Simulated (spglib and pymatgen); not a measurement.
Space group Amm2 (No. 38); a = 8.518 Å, b = 4.058 Å, c = 13.077 Å, α = 90.00°, β = 90.00°, γ = 90.00°

| atom | site | symmetry | x | y | z |
|---|---|---|---|---|---|
| Pr | 2a | mm2 | 0.0000 | 0.0000 | 0.0013 |
| Pr | 2b | mm2 | 0.5000 | 0.5000 | 0.5170 |
| Pr | 4c | .m. | 0.2374 | 0.0000 | 0.6844 |
| Se | 4c | .m. | 0.3528 | 0.0000 | 0.3557 |
| Se | 2a | mm2 | 0.0000 | 0.0000 | 0.3145 |
| O | 4c | .m. | 0.2441 | 0.0000 | 0.0888 |
| O | 2a | mm2 | 0.0000 | 0.0000 | 0.5891 |
| O | 2b | mm2 | 0.5000 | 0.5000 | 0.1150 |

Q: Generate every atomic position in the conventional cell.

A: 22 atoms, in fractional coordinates:

```tsv
atom	x	y	z
Pr	0.0000	0.0000	0.0013
Pr	0.0000	0.5000	0.5013
Pr	0.5000	0.0000	0.0170
Pr	0.5000	0.5000	0.5170
Pr	0.2374	0.0000	0.6844
Pr	0.2374	0.5000	0.1844
Pr	0.7626	0.0000	0.6844
Pr	0.7626	0.5000	0.1844
Se	0.3528	0.0000	0.3557
Se	0.3528	0.5000	0.8557
Se	0.6472	0.0000	0.3557
Se	0.6472	0.5000	0.8557
Se	0.0000	0.0000	0.3145
Se	0.0000	0.5000	0.8145
O	0.2441	0.0000	0.0888
O	0.2441	0.5000	0.5888
O	0.7559	0.0000	0.0888
O	0.7559	0.5000	0.5888
O	0.0000	0.0000	0.5891
O	0.0000	0.5000	0.0891
O	0.5000	0.0000	0.6150
O	0.5000	0.5000	0.1150
```

The structure is the DFT-relaxed one (GGA, GGA+U or r2SCAN) of Materials Project entry mp-30192. Analysis: spglib and pymatgen, 0.01 Å.
